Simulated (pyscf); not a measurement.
Optimised with ωB97X-D3(BJ)/def2-SVP in PySCF.

Question: For the elementary gas-phase step `[NH2][In]([NH2])[OH]` + `[CH4]` → `[CH3][In]([NH2])[NH2]` + `[OH2]` (singlet surface; In–O, C–H broken, C–In, H–O formed), what barrier and reaction energy does ωB97M-D3(BJ)/def2-TZVP give, measured from the separated reactants?

Answer: ΔE‡ = 31.0 kcal/mol, ΔE = +11.8 kcal/mol. Zero-point energy shifts the barrier by -1.2 kcal/mol. It is a four-centre exchange, with an imaginary mode of 1431i cm⁻¹. On the product side the descent ends in an adduct with a In–O contact (not fully relaxed), 14.4 kcal/mol under the separated species and 32.5 kcal/mol under the saddle at ωB97X-D3(BJ)/def2-TZVP. What is counted as broken (In–O) persists as a longer contact in the product adduct; parting that adduct is a step of its own. One saddle was located; it need not be the lowest between these sides. Elements past Kr carry the def2 core potentials, without spin-orbit coupling.
